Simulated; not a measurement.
Output of an unnamed-code run (abridged):

```
WARN dft: RAYON_NUM_THREADS=1 ignored (pool sized by the plan → 1); use --threads N
basis.fft_grid_basis auto: the FFT boxes are laid along the combinations [[1, 0, -1], [0, 1, -1], [0, 0, 1]] of the cell's own vectors, 4.120, 4.120 and 7.987 …
Pseudopotentials: kind: paw
Pseudopotential: Ba, paw, valence charge 10
Pseudopotential: N, paw, valence charge 5
Pseudopotential: Cl, paw, valence charge 7
Crystal: 4 atoms, lattice volume = 112.082 Å³
Basis set: ecut = 420 eV, 2197 PW (Γ), FFT grids on a1−a3, a2−a3, a3
Bands: 20, of which v1, the nominal top of the filled ones, is band 16 counted from 1 (15 counted from 0)
Symmetry: 6 space group operations
Space group: R3m (ITA 160), of the structure as read, at distance tolerance 4.8e-5 Å
k-points: 44 of 343 (time reversal used)
PAW frozen core: Ba, regenerated for the run's functional, and the local potential with it
PAW frozen core: N, regenerated for the run's functional, and the local potential with it
PAW frozen core: Cl, regenerated for the run's functional, and the local potential with it
Initial density: superposition of atomic densities (neutral atoms: chi_scale 0, normalization atom), corrected by the library's trained network
Initial wavefunctions: pseudopotential atomic-orbital guess
Eigensolver: davidson
Functional: x = slater, c = lda
SCF iter   1: F=—  HF=-12982.751708 eV  |F-HF|=—  |Δ(HF+E_count)|=         —  Δρ=8.27e-3  dr2=1.15e-1  ethr=1.77e-3  ⟨swp⟩=5.0  Hψ=4043  notcnv=0  defer=76
all-band conjugate gradients solve this SCF's bands
preconditioner: auto → Resta (q_TF=auto, 2.214 Å⁻¹)
SCF iter   2: F=—  HF=-12982.737891 eV  |F-HF|=—  |Δ(HF+E_count)|=   1.38e-2  Δρ=6.44e-3  dr2=4.98e-2  ethr=3.59e-4  ⟨swp⟩=2.2  Hψ=1638  notcnv=0  defer=87
SCF iter   3: F=—  HF=-12982.729912 eV  |F-HF|=—  |Δ(HF+E_count)|=   7.98e-3  Δρ=2.02e-3  dr2=4.45e-3  ethr=1.56e-4  ⟨swp⟩=2.0  Hψ=1255  notcnv=0  defer=80
SCF iter   4: F=—  HF=-12982.729069 eV  |F-HF|=—  |Δ(HF+E_count)|=   8.42e-4  Δρ=4.40e-4  dr2=2.09e-4  ethr=1.39e-5  ⟨swp⟩=2.0  Hψ=1229  notcnv=0  defer=88
SCF iter   5: F=—  HF=-12982.729071 eV  |F-HF|=—  |Δ(HF+E_count)|=   2.07e-6  Δρ=9.77e-5  dr2=1.84e-5  ethr=6.52e-7  ⟨swp⟩=1.8  Hψ=1222  notcnv=0  defer=61
SCF iter   6: F=—  HF=-12982.729075 eV  |F-HF|=—  |Δ(HF+E_count)|=   3.95e-6  Δρ=3.26e-5  dr2=1.78e-6  ethr=5.75e-8  ⟨swp⟩=2.0  Hψ=996  notcnv=0  defer=11
SCF iter   7: F=-12982.729076 eV  HF=-12982.729076 eV  |F-HF|=1.37e-8  |Δ(HF+E_count)|=   7.16e-7  Δρ=6.51e-6  dr2=7.58e-8  ethr=3.13e-10  ⟨swp⟩=6.5  Hψ=5824  notcnv=0
SCF 1 converged in 7 iterations: F = -12982.729076 eV  dr2 = 7.58e-8
SCF converged after 7 iterations
Free energy (F): -12982.729076 eV
Harris-Foulkes:  -12982.729076 eV  (|F-HF|=1.37e-8)
Internal energy: -12982.729076 eV  (E = F + TS)
E sigma→0 (E₀):  -12982.729076 eV
Fermi energy:    7.523911 eV
--- Per-component energies (eV) ---
  E_band       = -93.077040
  E_kinetic    = 625.313549
  E_local      = -1006.211398  (includes V_loc(G=0)·N_el)
  E_nonlocal   = 197.482640
  E_hartree    = 327.288640
  E_xc         = -499.701263
  E_vxc        = -469.877121  (∫ρ·V_xc dr)
  E_paw        = -10857.740582  (= ΣΔE_a)
  E_vpaw       = -94.365928  (= ΣTr[D̂ρ^β])
  E_aug_tail   = 0.000178  (compensation charges beyond the density's cutoff)
  E_ewald      = -1769.996407
  E_core_change = 0.835567  (= ΣΔE_core)
  E_smearing   = -0.000000  (= −TS)
  E_closure    = 0.000000  (closes the sum)
  Σ components = -12982.729076   (vs F -12982.729076, Δ=0.00e0)
--- Forces (eV/Å), atoms counted from 1 ---
  atom   1  Ba     0.00000000     0.00000000    -0.48228279
  atom   2  Ba     0.00000000    -0.00000000     0.37032432
  atom   3  N      0.00000000     0.00000000     0.09483585
  atom   4  Cl     0.00000000    -0.00000000     0.01712373
  max |Σ_I F_I| component: 1.11e-6 eV/Å
--- Stress (GPa, compression-positive) ---
       -3.725715       0.000000       0.000000
        0.000000      -3.725715       0.000000
        0.000000       0.000000      -4.280685
  P = ⅓ Tr σ = -3.9107 GPa (-39.107 kbar)
  The stress holds the Pulay correction. Without it, at fixed plane waves, as pw.x and ABINIT print it: P = -4.0179 GPa
--- Band table (eV; the first three rows and the last of 44) ---
  k-point 0: bands = ["-19.4583", "-19.2978", "-8.5999", "-5.4078", "-4.3039", "-4.2811", "-4.2811", "-4.1463", "-4.1463", "-2.1204", "2.9185", "3.6434", "3.6434", "6.4517", "7.0639", "7.0639", "9.0942", "10.0413", "10.8269", "10.8269"]
  k-point 1: bands = ["-19.4370", "-19.2870", "-8.5656", "-5.4583", "-4.5361", "-4.3376", "-4.2494", "-4.2319", "-4.1681", "-2.0936", "2.9597", "3.4495", "3.6095", "6.6111", "6.9200", "7.1168", "9.7192", "10.0682", "10.5128", "11.2312"]
  k-point 2: bands = ["-19.3871", "-19.2639", "-8.4939", "-5.5669", "-4.9172", "-4.4514", "-4.3933", "-4.2765", "-4.2263", "-2.0869", "2.9616", "3.0673", "3.5307", "6.7249", "7.2137", "7.2381", "9.4099", "10.5296", "10.8581", "11.2766"]
  k-point 43: bands = ["-19.4324", "-19.2919", "-8.5516", "-5.5474", "-4.4722", "-4.3434", "-4.3185", "-4.1619", "-4.1295", "-2.1094", "2.9324", "3.4453", "3.6103", "6.4657", "7.0601", "7.0855", "9.6582", "10.4624", "10.6203", "11.3064"]
```

The structure:

```xyz
4
Lattice="2.0599 1.1893 7.6250 -2.0599 1.1893 7.6250 0.0000 -2.3786 7.6250" Properties=species:S:1:pos:R:3 pbc="T T T"
Ba     0.0000     0.0000     5.3445
Ba     0.0000     0.0000    17.5805
N      0.0000     0.0000    11.4375
Cl     0.0000     0.0000     0.0000
```

**Question.** Reconstruct the input of this run.

**Answer.** Other spellings and defaults could give the same log, and not every line can be read from it. The input that was run (DFT, LDA (PW92), plane waves, default PAW files made with PBE):

Input for the unnamed code:
```yaml
# Ba2NCl
crystal:
  lattice:
    - [2.05993200, 1.18930200, 7.62499600]
    - [-2.05993200, 1.18930200, 7.62499600]
    - [0.00000000, -2.37860400, 7.62499600]
  atoms:
    - { symbol: Ba, position: [0.23363800, 0.23363800, 0.23363800] }
    - { symbol: Ba, position: [0.76854800, 0.76854800, 0.76854800] }
    - { symbol: N, position: [0.50000000, 0.50000000, 0.50000000] }
    - { symbol: Cl, position: [0.00000000, 0.00000000, 0.00000000] }
basis:
  ecutwfc: 420.0
kpoints:
  mp_grid: { grid: [7, 7, 7] }
hamiltonian:
  xc: lda
  pseudopotentials: { kind: paw }
scf:
  occupations: { method: fixed }
output:
  forces: true
  eigenvalues: true
  stress: true
```

The starting cell comes from a database of computed structures (which also holds hypothetical and non-ambient phases and stackings), without a prior relaxation at this level. Its lattice was rescaled by up to half a per cent. One atom was moved a little off its site on purpose. With a pressure of about -4 GPa the cell is away from its equilibrium volume at this level. The unnamed code's pressure includes its estimate of the finite-basis (Pulay) stress.

The unnamed code is a first-principles code.
